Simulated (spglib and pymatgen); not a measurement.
```yaml
crystal:
  lattice:
    - [0.00000, 2.93206, 2.93206]
    - [2.93206, 0.00000, 2.93206]
    - [2.93206, 2.93206, 0.00000]
  atoms:
    - { symbol: Ni, position: [0.50000, 0.50000, 0.50000] }
    - { symbol: Ni, position: [0.25000, 0.25000, 0.25000] }
    - { symbol: Ni, position: [0.75000, 0.75000, 0.75000] }
    - { symbol: Sb, position: [0.00000, 0.00000, 0.00000] }
```

### Question
Give the reciprocal lattice vectors (with 2π) and the volume of the Brillouin zone.

### Answer
rows in 1/Å:
```
-1.0715   1.0715   1.0715
 1.0715  -1.0715   1.0715
 1.0715   1.0715  -1.0715
```

Zone volume 4.920 Å⁻³.

### Question
How many irreducible k-points remain of a Γ-centred 10×10×10 mesh, with time reversal?

### Answer
47 of 1000.

Structure: Materials Project mp-10260, relaxed with DFT. By spglib and pymatgen, symprec 0.01 Å.
